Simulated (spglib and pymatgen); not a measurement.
An unreduced description of a crystal follows.

```
CELL_PARAMETERS angstrom
     28.72667    21.03938     4.44003
     28.78554    21.42032    -0.39187
     41.81919    33.47684     3.14877
ATOMIC_POSITIONS crystal
  Fe 0.02025 0.77203 0.49950
  Fe 0.53139 0.77203 0.69810
  Fe 0.03215 0.27280 0.40086
  Fe 0.53139 0.27127 0.40240
  Fe 0.02025 0.26090 0.91896
  Fe 0.53139 0.28317 0.89670
  Fe 0.04252 0.28317 0.47723
  Fe 0.03062 0.77203 0.40240
  Fe 0.53139 0.27280 0.99380
  Fe 0.03062 0.27127 0.99533
  Fe 0.04252 0.77203 0.89670
  Fe 0.53139 0.26090 0.49950
  Fe 0.03215 0.77203 0.99380
  Ta 0.53139 0.77203 0.37127
  Ta 0.53139 0.77203 0.42267
  Ta 0.53139 0.77203 0.87201
  Ta 0.53139 0.77203 0.28234
  Ta 0.53139 0.77203 0.19810
  Ta 0.53139 0.77203 0.11385
  Ta 0.53139 0.77203 0.97352
  Ta 0.53139 0.77203 0.52419
  Ta 0.53139 0.77203 0.47169
  Ta 0.53139 0.77203 0.61579
  Ta 0.53139 0.77203 0.02492
  Ta 0.53139 0.77203 0.92451
  Ta 0.53139 0.77203 0.78041
```

**Question.** Reduce this cell to its standard setting and name the space group.

**Answer.** Trigonal, point group -3m, Pearson symbol hR26; the primitive cell holds 26 atoms. Sites, in one of the equivalent choices of origin:

Space group R-3m, hexagonal axes (No. 166); a = 4.8473 Å, b = 4.8473 Å, c = 53.6606 Å, α = 90.00°, β = 90.00°, γ = 120.00°

```tsv
atom	site	symmetry	x	y	z
Ta	6c	3m	0.0000	0.0000	0.2264
Ta	6c	3m	0.0000	0.0000	0.2754
Ta	6c	3m	0.0000	0.0000	0.1739
Ta	6c	3m	0.0000	0.0000	0.3268
Ta	6c	3m	0.0000	0.0000	0.4158
Ta	6c	3m	0.0000	0.0000	0.0823
Ta	3b	-3m	0.0000	0.0000	0.5000
Fe	18h	.m	0.1664	0.3328	0.0371
Fe	18h	.m	0.1630	0.3259	0.1273
Fe	3a	-3m	0.0000	0.0000	0.0000
```

Structure: Materials Project mp-1218218, relaxed with DFT. Worked out with spglib and pymatgen to 0.01 Å.
